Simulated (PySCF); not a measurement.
Si(H)2(OH)(OMe) (CH₆O₂Si), SMILES [SiH2](O)OC.

Geometry: B3LYP-D3(BJ)/def2-SVP. The values are those of a single conformer.

Computed with PBE0/def2-TZVP run with PySCF.

Gas-phase values at a fixed geometry.

```yaml
total_energy: -481.48699 hartree
highest_occupied_level: -8.14 eV
lowest_empty_level: 0.52 eV
orbital_gap: 8.66 eV
dipole_moment: 1.87 D
quadrupole, principal values (traceless, Buckingham form, about the centre of nuclear charge): -3.80, -2.28, 6.08 D·Å
mean_static_polarisability: 44.6 bohr³ (6.61 Å³)
polarisability_principal_values: 40.8, 42.5, 50.5 bohr³
```
